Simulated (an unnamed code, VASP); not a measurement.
# AlZnNO (ZnO/AlN(10-10) interface): VASP beside the unnamed code

Aim: how closely do two programs agree when they are given the same cell, functional and k mesh? Of the first pair: The structure shown is the start of the unnamed-code relaxation below; VASP solves that cell, so the two are compared at the walk's first step.

Program: the unnamed code. Level of theory: plane waves, with VASP 6.6.1 beside it; PBE. Results are calculated unless marked as measured.

### 1. Set-up

The cell holds 40 atoms: 10 Zn, 10 O, 10 Al and 10 N. Cell: a = 3.250 Å, b = 5.207 Å, c = 27.658 Å, α = 90.0°, β = 90.0°, γ = 90.0°. The structure's axis is c.

Structure file:

```cif
data_structure
_symmetry_space_group_name_H-M 'P 1'
_symmetry_Int_Tables_number 1
_cell_length_a 3.2500
_cell_length_b 5.2070
_cell_length_c 27.6581
_cell_angle_alpha 90.000
_cell_angle_beta 90.000
_cell_angle_gamma 90.000
_cell_volume 468.05
loop_
_atom_site_label
_atom_site_type_symbol
_atom_site_fract_x
_atom_site_fract_y
_atom_site_fract_z
_atom_site_occupancy
Zn1 Zn 0.00000 0.99907 0.00000 1
Zn2 Zn 0.50000 0.49907 0.03519 1
Zn3 Zn 0.50000 0.99907 0.10405 1
Zn4 Zn 0.00000 0.49907 0.13925 1
Zn5 Zn 0.00000 0.99907 0.20810 1
Zn6 Zn 0.50000 0.49907 0.24330 1
Zn7 Zn 0.50000 0.99907 0.31216 1
Zn8 Zn 0.00000 0.49907 0.34735 1
Zn9 Zn 0.00000 0.99907 0.41621 1
Zn10 Zn 0.50000 0.49907 0.45140 1
O11 O 0.00000 0.38293 0.99976 1
O12 O 0.50000 0.88293 0.03544 1
O13 O 0.50000 0.38293 0.10381 1
O14 O 0.00000 0.88293 0.13949 1
O15 O 0.00000 0.38293 0.20786 1
O16 O 0.50000 0.88293 0.24354 1
O17 O 0.50000 0.38293 0.31191 1
O18 O 0.00000 0.88293 0.34759 1
O19 O 0.00000 0.38293 0.41596 1
O20 O 0.50000 0.88293 0.45164 1
Al21 Al 0.50000 0.00234 0.51758 1
Al22 Al 0.00000 0.50234 0.54905 1
Al23 Al 0.00000 0.00234 0.61352 1
Al24 Al 0.50000 0.50234 0.64499 1
Al25 Al 0.50000 0.00234 0.70946 1
Al26 Al 0.00000 0.50234 0.74092 1
Al27 Al 0.00000 0.00234 0.80540 1
Al28 Al 0.50000 0.50234 0.83686 1
Al29 Al 0.50000 0.00234 0.90134 1
Al30 Al 0.00000 0.50234 0.93280 1
N31 N 0.50000 0.37966 0.51840 1
N32 N 0.00000 0.87966 0.54824 1
N33 N 0.00000 0.37966 0.61433 1
N34 N 0.50000 0.87966 0.64418 1
N35 N 0.50000 0.37966 0.71027 1
N36 N 0.00000 0.87966 0.74011 1
N37 N 0.00000 0.37966 0.80621 1
N38 N 0.50000 0.87966 0.83605 1
N39 N 0.50000 0.37966 0.90215 1
N40 N 0.00000 0.87966 0.93199 1
```

### 2. The unnamed code: relaxation, PBE

The unnamed code runs on its default PAW (the set named soft_2) files.

The two programs are compared at the cell with which this relaxation starts, whose forces are those of its first step.

input.yaml

```yaml
crystal:
  lattice:
    - [3.25, 0.0, 0.0]
    - [0.0, 5.207, 0.0]
    - [0.0, 0.0, 27.6580828989]
  atoms:
    - { symbol: Zn, position: [0.0, 0.999067067, 0.0] }
    - { symbol: O, position: [0.0, 0.382932933, -0.0002436082] }
    - { symbol: Zn, position: [0.5, 0.499067067, 0.0351930371] }
    - { symbol: O, position: [0.5, 0.882932933, 0.0354366454] }
    - { symbol: Zn, position: [0.5, 0.999067067, 0.1040520368] }
    - { symbol: O, position: [0.5, 0.382932933, 0.1038084286] }
    - { symbol: Zn, position: [0.0, 0.499067067, 0.1392450739] }
    - { symbol: O, position: [0.0, 0.882932933, 0.1394886822] }
    - { symbol: Zn, position: [0.0, 0.999067067, 0.2081040737] }
    - { symbol: O, position: [0.0, 0.382932933, 0.2078604654] }
    - { symbol: Zn, position: [0.5, 0.499067067, 0.2432971108] }
    - { symbol: O, position: [0.5, 0.882932933, 0.243540719] }
    - { symbol: Zn, position: [0.5, 0.999067067, 0.3121561105] }
    - { symbol: O, position: [0.5, 0.382932933, 0.3119125022] }
    - { symbol: Zn, position: [0.0, 0.499067067, 0.3473491476] }
    - { symbol: O, position: [0.0, 0.882932933, 0.3475927558] }
    - { symbol: Zn, position: [0.0, 0.999067067, 0.4162081473] }
    - { symbol: O, position: [0.0, 0.382932933, 0.4159645391] }
    - { symbol: Zn, position: [0.5, 0.499067067, 0.4514011844] }
    - { symbol: O, position: [0.5, 0.882932933, 0.4516447927] }
    - { symbol: Al, position: [0.5, 0.002341621, 0.5175847656] }
    - { symbol: "N", position: [0.5, 0.379658379, 0.5183968794] }
    - { symbol: Al, position: [0.0, 0.502341621, 0.5490495249] }
    - { symbol: "N", position: [0.0, 0.879658379, 0.5482374112] }
    - { symbol: Al, position: [0.0, 0.002341621, 0.6135225081] }
    - { symbol: "N", position: [0.0, 0.379658379, 0.6143346218] }
    - { symbol: Al, position: [0.5, 0.502341621, 0.6449872673] }
    - { symbol: "N", position: [0.5, 0.879658379, 0.6441751536] }
    - { symbol: Al, position: [0.5, 0.002341621, 0.7094602505] }
    - { symbol: "N", position: [0.5, 0.379658379, 0.7102723642] }
    - { symbol: Al, position: [0.0, 0.502341621, 0.7409250098] }
    - { symbol: "N", position: [0.0, 0.879658379, 0.7401128961] }
    - { symbol: Al, position: [0.0, 0.002341621, 0.8053979929] }
    - { symbol: "N", position: [0.0, 0.379658379, 0.8062101067] }
    - { symbol: Al, position: [0.5, 0.502341621, 0.8368627522] }
    - { symbol: "N", position: [0.5, 0.879658379, 0.8360506385] }
    - { symbol: Al, position: [0.5, 0.002341621, 0.9013357354] }
    - { symbol: "N", position: [0.5, 0.379658379, 0.9021478491] }
    - { symbol: Al, position: [0.0, 0.502341621, 0.9328004946] }
    - { symbol: "N", position: [0.0, 0.879658379, 0.9319883809] }
hamiltonian:
  xc: pbe
kpoints:
  mp_grid: { grid: [10, 6, 1] }
scf:
  occupations: { method: fermi_dirac, width: 0.01 }
  convergence: { dr2_threshold: 1.0e-09 }
output:
  eigenvalues: true
  write_potential: true
  write_density: true
  volumetric_format: npy
relax:
  cell: { fix: [a, b, alpha, beta, gamma] }
  f_tol: 0.01
  max_steps: 40
checkpoint:
  write: other_net.run
  compress: false
  write_wavefunctions: false
```

On the command line:

```
$ dft run input.yaml --threads 4 --pin off --max-ram 16384MiB --backend cpu --events-out ev --progress --plain --runs-dir out
```

Numbers of over 12 decimals in the logs are rounded to 6 here.

Log:

```text
Engine: dft, x86_64-unknown-linux-gnu
Pseudopotentials: kind: paw
Pseudopotential: Zn, paw, valence charge 12, recommended cutoff 420 eV (normal), Zn.paw
Pseudopotential: O, paw, valence charge 6, recommended cutoff 420 eV (normal), O.paw
Pseudopotential: Al, paw, valence charge 3, recommended cutoff 420 eV (normal), Al.paw
Pseudopotential: N, paw, valence charge 5, recommended cutoff 420 eV (normal), N.paw
Functional definition: PBE
  parameter kappa = 0.804
  parameter beta = 0.066725
  exchange = pbe_x(kappa = kappa, mu = beta*pi^2/3)
  correlation = pbe_c(beta = beta)
Crystal: 40 atoms, lattice volume = 468.051 Å³
Basis set: ecut = 420 eV, 9211 PW (Γ), exchange–correlation on 48×72×384 points (8 copies of the dense FFT grid, shifted against one another)
Bands: 170, of which v1, the nominal top of the filled ones, is band 130 counted from 1 (129 counted from 0)
Symmetry: 2 space group operations
Space group: Pm (ITA 6), of the structure as read, at distance tolerance 7.8e-5 Å
k-points: 24 of 60 (time reversal used)
Non-local potential: Zn, projectors of the file, l = 0: 2, l = 1: 2, l = 2: 3, l = 3: 1
Non-local potential: O, projectors of the file, l = 0: 2, l = 1: 2, l = 2: 1
Non-local potential: Al, projectors of the file, l = 0: 2, l = 1: 2, l = 2: 1
Non-local potential: N, projectors of the file, l = 0: 2, l = 1: 2, l = 2: 1
PAW form: soft (Blöchl's): semilocal exchange-correlation on the pseudo side does not see the compensation charge
PAW one-centre angular grid: Zn, 590 points (default); XC on 64 Gauss nodes
PAW one-centre angular grid: O, 110 points (default); XC on 64 Gauss nodes
PAW one-centre angular grid: Al, 110 points (default); XC on 64 Gauss nodes
PAW one-centre angular grid: N, 110 points (default); XC on 64 Gauss nodes
Initial density: superposition of atomic densities (neutral atoms: chi_scale 0, normalization atom), corrected by the library's trained network
Initial wavefunctions: pseudopotential atomic-orbital guess
Functional: x = pbe(κ = 0.804, μ = 0.219515), c = pbe(β = 0.066725)
SCF iter   1: F=—  HF=-48110.332500 eV  |F-HF|=—  |Δ(HF+E_count)|=         —  Δρ=1.10e-3  dr2=1.34e-2  ethr=1.77e-3  ⟨swp⟩=6.0  Hψ=17429  notcnv=0  defer=304
preconditioner: auto → Resta (q_TF=auto, 2.474 Å⁻¹)  ε∞=5.9  [insulator: Δε(μ)=1.261 eV  Ē_g=12.539 eV  σ=0.010 eV  W_gap=1.00  n_scr=130 (ndim 8)  ℏωp=27.7 eV  f_vac=0.005  D(μ)=0.00/eV (n_scr^D=0)  ε∞_Penn≈5.9]
SCF iter   2: F=—  HF=-48110.334971 eV  |F-HF|=—  |Δ(HF+E_count)|=   2.47e-3  Δρ=6.80e-4  dr2=8.91e-3  ethr=5.16e-6  ⟨swp⟩=2.0  Hψ=7963  notcnv=0  defer=822
SCF iter   3: F=—  HF=-48110.335024 eV  |F-HF|=—  |Δ(HF+E_count)|=   5.31e-5  Δρ=3.25e-4  dr2=3.41e-3  ethr=3.43e-6  ⟨swp⟩=2.4  Hψ=5121  notcnv=0  defer=822
SCF iter   4: F=—  HF=-48110.334479 eV  |F-HF|=—  |Δ(HF+E_count)|=   5.44e-4  Δρ=2.02e-4  dr2=1.48e-3  ethr=1.31e-6  ⟨swp⟩=2.1  Hψ=5126  notcnv=0  defer=822
SCF iter   5: F=—  HF=-48110.334387 eV  |F-HF|=—  |Δ(HF+E_count)|=   9.27e-5  Δρ=2.99e-4  dr2=5.55e-4  ethr=5.71e-7  ⟨swp⟩=2.0  Hψ=5984  notcnv=0  defer=822
SCF iter   6: F=—  HF=-48110.334221 eV  |F-HF|=—  |Δ(HF+E_count)|=   1.66e-4  Δρ=1.14e-4  dr2=1.57e-4  ethr=2.13e-7  ⟨swp⟩=2.0  Hψ=5878  notcnv=0  defer=822
SCF iter   7: F=—  HF=-48110.334198 eV  |F-HF|=—  |Δ(HF+E_count)|=   2.28e-5  Δρ=3.45e-5  dr2=2.91e-5  ethr=6.04e-8  ⟨swp⟩=2.4  Hψ=5890  notcnv=0  defer=822
SCF iter   8: F=—  HF=-48110.332851 eV  |F-HF|=—  |Δ(HF+E_count)|=   1.35e-3  Δρ=2.32e-5  dr2=5.52e-6  ethr=1.12e-8  ⟨swp⟩=2.0  Hψ=6319  notcnv=0  defer=822
SCF iter   9: F=—  HF=-48110.333171 eV  |F-HF|=—  |Δ(HF+E_count)|=   3.20e-4  Δρ=1.52e-5  dr2=1.00e-6  ethr=2.12e-9  ⟨swp⟩=2.0  Hψ=6720  notcnv=0  defer=822
SCF iter  10: F=—  HF=-48110.333171 eV  |F-HF|=—  |Δ(HF+E_count)|=   4.21e-7  Δρ=5.77e-6  dr2=1.86e-7  ethr=3.85e-10  ⟨swp⟩=2.0  Hψ=5898  notcnv=0  defer=822
SCF iter  11: F=—  HF=-48110.333171 eV  |F-HF|=—  |Δ(HF+E_count)|=   2.33e-8  Δρ=1.90e-6  dr2=2.98e-8  ethr=7.15e-11  ⟨swp⟩=2.0  Hψ=5898  notcnv=0  defer=822
SCF iter  12: F=—  HF=-48110.333171 eV  |F-HF|=—  |Δ(HF+E_count)|=   2.72e-9  Δρ=4.10e-7  dr2=2.00e-9  ethr=1.15e-11  ⟨swp⟩=2.0  Hψ=5879  notcnv=0  defer=822
SCF iter  13: F=-48110.333171 eV  HF=-48110.333171 eV  |F-HF|=1.67e-10  |Δ(HF+E_count)|=  4.00e-10  Δρ=2.18e-7  dr2=2.66e-10  ethr=1.00e-12  ⟨swp⟩=14.8  Hψ=29548  notcnv=0
SCF 1 converged in 13 iterations: F = -48110.333171 eV  dr2 = 2.66e-10
  greatest PAW one-centre occupation: 0.987 electrons in one spin orbital (limit 2), on the Zn atom at site 16 (counted from 0), in its partial waves of l = 2
relax step   1: F+E_penalty+E_count = -48110.33317092 eV  Δ(F+E_penalty+E_count) = +0.000e0 eV  max|allowed force component| = 1.200e0 eV/Å  Δτ_max = 0.0000 Å  P = -3.839 GPa  Ω = 468.051 Å³  fix = [a, b, alpha, beta, gamma]  reactions: a -5.385, b -5.161 GPa; alpha +0.026 GPa/rad  (13 SCF iters, accepted)
[...]
k-point 1: bands = [... 126 lower, 6.4464, 6.5200, 6.5418, 6.6625, 8.3334, 9.0699, 9.8676, 10.7189, ... 36 higher]
  k-point 2: bands = [... 126 lower, 6.3388, 6.4089, 6.5381, 6.6135, 9.2275, 9.7702, 10.4249, 11.0711, ... 36 higher]
  k-point 23: bands = [... 126 lower, 5.7585, 5.7585, 6.1060, 6.1060, 11.7743, 11.7743, 11.9791, 11.9791, ... 36 higher]
--- Relaxed structure (5 steps of the walk, 4 accepted, 1 SCFs on fresh bases) ---
  F+E_penalty+E_count = -48110.64951127 eV   max|allowed force component| = 7.259e-3 eV/Å   (the final SCF, on the basis selected at the relaxed cell)
  cell:  # Å, volume = 467.2124 Å³
    - [3.25, 0, 0]
    - [0, 5.207, 0]
    - [0, 0, 27.608539]
  atoms:
    - { symbol: Zn, position: [-3.3632278384187927e-18, 0.995451, -0.00287896] }
    - { symbol: O, position: [-8.011506342444605e-19, 0.395949, -0.00354191] }
    - { symbol: Zn, position: [0.5, 0.512682, 0.033993] }
    - { symbol: O, position: [0.5, 0.896577, 0.035840] }
    - { symbol: Zn, position: [0.5, 1.012498, 0.103916] }
    - { symbol: O, position: [0.5, 0.397401, 0.102354] }
    - { symbol: Zn, position: [1.7352894875082147e-18, 0.513783, 0.138311] }
    - { symbol: O, position: [2.708493988145065e-18, 0.897331, 0.139645] }
    - { symbol: Zn, position: [2.7010396987351822e-18, 1.013484, 0.208249] }
    - { symbol: O, position: [1.794349330448328e-18, 0.397515, 0.207014] }
    - { symbol: Zn, position: [0.5, 0.513489, 0.242647] }
    - { symbol: O, position: [0.5, 0.897520, 0.243881] }
    - { symbol: Zn, position: [0.5, 1.013805, 0.312584] }
    - { symbol: O, position: [0.5, 0.397351, 0.311250] }
    - { symbol: Zn, position: [2.043104790609308e-18, 0.512519, 0.346979] }
    - { symbol: O, position: [3.471863754383788e-18, 0.897419, 0.348540] }
    - { symbol: Zn, position: [3.0792660808842836e-18, 1.012701, 0.416901] }
    - { symbol: O, position: [1.5701953477226934e-18, 0.396592, 0.415055] }
    - { symbol: Zn, position: [0.5, 0.495475, 0.453773] }
    - { symbol: O, position: [0.5, 0.895966, 0.454434] }
    - { symbol: Al, position: [0.5, -0.00339166, 0.518363] }
    - { symbol: N, position: [0.5, 0.363434, 0.521104] }
    - { symbol: Al, position: [-1.8614049406811992e-18, 0.489679, 0.549463] }
    - { symbol: N, position: [-3.1522963450852707e-18, 0.866444, 0.547389] }
    - { symbol: Al, position: [-2.2333388209499124e-18, -0.00957644, 0.613402] }
    - { symbol: N, position: [-1.530614895868324e-18, 0.367090, 0.615081] }
    - { symbol: Al, position: [0.5, 0.489419, 0.645377] }
    - { symbol: N, position: [0.5, 0.867108, 0.643931] }
    - { symbol: Al, position: [0.5, -0.010059, 0.709483] }
    - { symbol: N, position: [0.5, 0.367157, 0.710839] }
    - { symbol: Al, position: [-1.7492475075738276e-18, 0.489938, 0.741409] }
    - { symbol: N, position: [-2.2819292306050193e-18, 0.867155, 0.740052] }
    - { symbol: Al, position: [-2.1903366712453103e-18, -0.010592, 0.805515] }
    - { symbol: N, position: [-1.5252610719799976e-18, 0.367100, 0.806960] }
    - { symbol: Al, position: [0.5, 0.490412, 0.837490] }
    - { symbol: N, position: [0.5, 0.867079, 0.835811] }
    - { symbol: Al, position: [0.5, -0.010339, 0.901429] }
    - { symbol: N, position: [0.5, 0.366428, 0.903503] }
    - { symbol: Al, position: [-1.2782416645234723e-18, 0.496591, 0.932530] }
    - { symbol: N, position: [-4.967525094079563e-18, 0.863417, 0.929788] }
```

Elapsed: 4.4 min, on 4 threads of Intel Xeon 6975P-C (Granite Rapids), shared host; peak memory 2.8 GiB.

### 3. VASP: single point, PBE, start cell, pair 1

The same cell, functional, mesh and smearing now go to VASP, with its own data sets.

Lines of VASP's logs that name or quote its potential files are left out.

INCAR

```
SYSTEM = AlZnNO
PREC = Accurate
ENCUT = 520
EDIFF = 1E-06
NELM = 120
ISMEAR = -1
SIGMA = 0.01
LREAL = Auto
ALGO = Normal
GGA = PE
NBANDS = 160
LORBIT = 11
LWAVE = .FALSE.
LCHARG = .FALSE.
ISIF = 2
LASPH = .TRUE.
GGA_COMPAT = .FALSE.
EFERMI = MIDGAP
KPAR = 4
```

POSCAR

```
AlZnNO
1.0
    3.2500000000      0.0000000000      0.0000000000
    0.0000000000      5.2070000000      0.0000000000
    0.0000000000      0.0000000000     27.6580830000
Zn O Al N
10 10 10 10
Direct
    0.0000000000      0.9990670252      0.0000000000
    0.5000000000      0.4990670252      0.0351930392
    0.5000000000      0.9990670252      0.1040520415
    0.0000000000      0.4990670252      0.1392450807
    0.0000000000      0.9990670252      0.2081040830
    0.5000000000      0.4990670252      0.2432971222
    0.5000000000      0.9990670252      0.3121561245
    0.0000000000      0.4990670252      0.3473491637
    0.0000000000      0.9990670252      0.4162081298
    0.5000000000      0.4990670252      0.4514011691
    0.0000000000      0.3829329748      0.9997563822
    0.5000000000      0.8829329748      0.0354366570
    0.5000000000      0.3829329748      0.1038084237
    0.0000000000      0.8829329748      0.1394886985
    0.0000000000      0.3829329748      0.2078604652
    0.5000000000      0.8829329748      0.2435407038
    0.5000000000      0.3829329748      0.3119125067
    0.0000000000      0.8829329748      0.3475927453
    0.0000000000      0.3829329748      0.4159645482
    0.5000000000      0.8829329748      0.4516447868
    0.5000000000      0.0023416555      0.5175847509
    0.0000000000      0.5023416555      0.5490495129
    0.0000000000      0.0023416555      0.6135224918
    0.5000000000      0.5023416555      0.6449872538
    0.5000000000      0.0023416555      0.7094602327
    0.0000000000      0.5023416555      0.7409249947
    0.0000000000      0.0023416555      0.8053979735
    0.5000000000      0.5023416555      0.8368627356
    0.5000000000      0.0023416555      0.9013357144
    0.0000000000      0.5023416555      0.9328004764
    0.5000000000      0.3796583445      0.5183968824
    0.0000000000      0.8796583445      0.5482374176
    0.0000000000      0.3796583445      0.6143346233
    0.5000000000      0.8796583445      0.6441751585
    0.5000000000      0.3796583445      0.7102723641
    0.0000000000      0.8796583445      0.7401128994
    0.0000000000      0.3796583445      0.8062101050
    0.5000000000      0.8796583445      0.8360506402
    0.5000000000      0.3796583445      0.9021478459
    0.0000000000      0.8796583445      0.9319883811
```

KPOINTS

```
Automatic mesh
0
Gamma
10 6 1
0 0 0
```

The projector-augmented-wave data sets are Zn, O, Al and N (PBE family, release 64).

On the command line:

```
$ mpirun -np 4 vasp_std
```

Log:

```text
[banner, memory and clock lines left out]
running    4 mpi-ranks, on    1 nodes
[...]
LDA part: xc-table for (Slater+PW92), standard interpolation
 POSCAR, INCAR and KPOINTS ok, starting setup
[...]
entering main loop
       N       E                     dE             d eps       ncg     rms          rms(c)
DAV:   1     0.304365612375E+04    0.30437E+04   -0.11248E+05  7680   0.195E+03
DAV:   2     0.431170995901E+03   -0.26125E+04   -0.24666E+04  7704   0.525E+02
DAV:   3    -0.207510190638E+03   -0.63868E+03   -0.60800E+03  8312   0.227E+02
DAV:   4    -0.274873423991E+03   -0.67363E+02   -0.66501E+02  8904   0.796E+01
[...]
DAV:  18    -0.237506712494E+03    0.83319E-05   -0.16908E-05 10304   0.299E-02    0.163E-02
DAV:  19    -0.237506709844E+03    0.26504E-05   -0.30471E-05 11320   0.216E-02    0.329E-03
DAV:  20    -0.237506710220E+03   -0.37653E-06   -0.38567E-06  6344   0.942E-03
   1 F= -.23750671E+03 E0= -.23750671E+03  d E =0.000000E+00
```

Parts of OUTCAR (step 3):

```text
  Total      -14.8127598    -14.0179175     -1.6622970      0.0000000     -0.0785118      0.0000000
  in kB      -50.7053224    -47.9845105     -5.6901825      0.0000000     -0.2687525      0.0000000
  external PRESSURE =     -34.7933385 kB  Pullay stress =       0.0000000 kB

 POSITION                                       TOTAL-FORCE (eV/Angst)
 -----------------------------------------------------------------------------------
      0.00000      5.20214      0.00000         0.000000     -0.431920     -0.290466
      1.62500      2.59864      0.97337         0.000000      0.231790      0.253362
      1.62500      5.20214      2.87788         0.000000     -0.077455     -0.051073
      0.00000      2.59864      3.85125         0.000000      0.032694      0.035386
      0.00000      5.20214      5.75576         0.000000     -0.005967     -0.015360
      1.62500      2.59864      6.72913         0.000000     -0.006425      0.012093
      1.62500      5.20214      8.63364         0.000000      0.035094     -0.039961
      0.00000      2.59864      9.60701         0.000000     -0.084083      0.050357
      0.00000      5.20214     11.51152         0.000000      0.247144     -0.293460
      1.62500      2.59864     12.48489         0.000000     -0.389153      0.064953
      0.00000      1.99393     27.65134         0.000000      0.743201     -1.256897
      1.62500      4.59743      0.98011         0.000000      0.022668      0.447430
      1.62500      1.99393      2.87114         0.000000      0.013460     -0.121626
      0.00000      4.59743      3.85799         0.000000     -0.001774      0.044260
[...]
-----------------------------------------------------------------------------------
    total drift:                                0.000000     -0.058936     -0.007947

  FREE ENERGIE OF THE ION-ELECTRON SYSTEM (eV)
  ---------------------------------------------------
  free  energy   TOTEN  =      -237.5067102203 eV

  energy  without entropy=     -237.5067102203  energy(sigma->0) =     -237.50671022

[... 3 further parts left out ...]
[key lines of the parts left out:]
E-fermi :   3.8569
```

The run ends at a pressure of -3.48 GPa, with forces up to 1.5 eV/Å.

### 4. Side by side

Known differences besides the potentials themselves: the cutoff is 420 eV in the unnamed code and 520 eV in VASP (PREC = Accurate, projectors in real space). Total energies have different zeros and are not compared.

Forces on 7 of the 40 atoms, those with the largest forces and the largest differences (eV/Å; atoms numbered as in POSCAR):

| atom | unnamed code x, y, z | VASP x, y, z |
| --- | --- | --- |
| O11 | 0.000, 0.730, -1.200 | 0.000, 0.743, -1.257 |
| O20 | 0.000, 0.721, 1.033 | 0.000, 0.733, 1.089 |
| Al22 | 0.000, -0.272, -0.482 | 0.000, -0.270, -0.478 |
| Al29 | 0.000, -0.286, 0.532 | 0.000, -0.284, 0.535 |
| Al30 | 0.000, 0.370, 0.513 | 0.000, 0.369, 0.500 |
| N31 | 0.000, -0.657, 0.831 | 0.000, -0.674, 0.892 |
| N40 | 0.000, -0.596, -0.598 | 0.000, -0.610, -0.651 |

The forces differ by 11 meV/Å r.m.s., which is 4.1 % of the r.m.s. force of 0.275 eV/Å (both taken over all components).

### 5. The unnamed code: relaxation, PBE

This run makes the geometry at which the two programs are then compared. The cell compared in this pair holds 467.21 Å³, against 468.05 Å³ for the pair before.

The structure compared here is the end of the unnamed-code relaxation.

This is the run of step 2 again, met here at its other cell.

(Continued in part 2 of 2.)

[Lines on the potential files, build, host, timing and source positions are cut from VASP's logs without a mark.]

[Logs are printed without paths, hosts, clocks, repeated set-up lines and the standing remarks that a program may print on its own settings, such as how far it seeks lower states.]

[Hosts, paths, dates, database ids (printed as entryN), source tags and the programs' standing remarks are cut or masked in the printed files.]

[VASP runs that did not converge can be left out without a line of their own.]
